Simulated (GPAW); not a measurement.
A computed optical spectrum

Method: GPAW, PBE, RPA, without spin-orbit coupling, line width 0.15 eV (Lorentzian); metals get a typed carrier damping. The response is along the first axis of the cell.

```tsv
E (eV)	Im ε
0.00	0.00
0.50	0.04
1.00	0.09
1.50	0.15
2.00	0.25
2.50	0.42
3.00	0.85
3.50	3.14
4.00	12.42
4.50	22.25
5.00	15.41
5.50	11.46
6.00	9.42
6.50	6.12
7.00	5.03
7.50	4.09
8.00	3.34
8.50	2.67
9.00	2.35
9.50	2.04
10.00	1.64
10.50	1.40
11.00	1.25
11.50	0.98
12.00	0.76
12.50	0.67
13.00	0.68
13.50	0.46
14.00	0.41
14.50	0.41
15.00	0.35
15.50	0.34
16.00	0.33
```

All candidates were run at this level. Which one is shown?
A. AlP (F-43m)
B. InP (F-43m)
C. AlN (F-43m)

A. AlP (F-43m): ε∞ = 7.57 along the first axis, strongest peak along the first axis at 4.48 eV. The others: InP (F-43m), ε∞ = 11.86 along the first axis, strongest peak along the first axis at 4.24 eV; AlN (F-43m), ε∞ = 4.42 along the first axis, strongest peak along the first axis at 7.29 eV.

Measured cost of this study's runs, whether or not they are used above (GPAW, PBE, 2 atoms), on shared hosts:

| run | formula | k-mesh | cutoff | local-field cutoff | hardware | runs | wall time |
| --- | --- | --- | --- | --- | --- | --- | --- |
| SCF | AlP | 7×7×7 | 450 eV | – | 1 thread of Arm Neoverse V2 | 1 | 3 s |
| states at fixed density | AlP | 16×16×16 | 450 eV | – | 1 thread of Arm Neoverse V2 | 1 | 28 s |
| dielectric function | AlP | 16×16×16 | 450 eV | 50 eV | 1 thread of Arm Neoverse V2 | 1 | 4.7 s |
| states and momentum matrix elements | AlP | 16×16×16 | 450 eV | – | 1 thread of Arm Neoverse V2 | 1 | 5.3 min |
| states at fixed density | AlP | 8×8×8 | 450 eV | – | 1 thread of Arm Neoverse V2 | 1 | 6.4 s |
| SCF | InP | 7×7×7 | 500 eV | – | 1 thread of Arm Neoverse V2 | 1 | 6.4 s |
| states at fixed density | InP | 10×10×10 | 500 eV | – | 1 thread of Arm Neoverse V2 | 1 | 61 s |
| dielectric function | InP | 10×10×10 | 500 eV | 50 eV | 1 thread of Arm Neoverse V2 | 1 | 7.3 s |
| SCF | AlN | 9×9×9 | 500 eV | – | 1 thread of Intel Xeon Platinum 8375C at 2.90GHz (Ice Lake) | 7 | 4.2 to 7 s each |
| states at fixed density | AlN | 14×14×14 | 500 eV | – | 1 thread of Intel Xeon Platinum 8375C at 2.90GHz (Ice Lake) | 7 | 15 to 24 s each |
| dielectric function | AlN | 14×14×14 | 500 eV | 50 eV | 1 thread of Intel Xeon Platinum 8375C at 2.90GHz (Ice Lake) | 1 | 4.8 s |

Each time is that of one step. Some steps read the files of earlier runs, which need not all be listed here.

[Logs are printed without paths, hosts, clocks, repeated set-up lines and the standing remarks that a program may print on its own settings, such as how far it seeks lower states.]
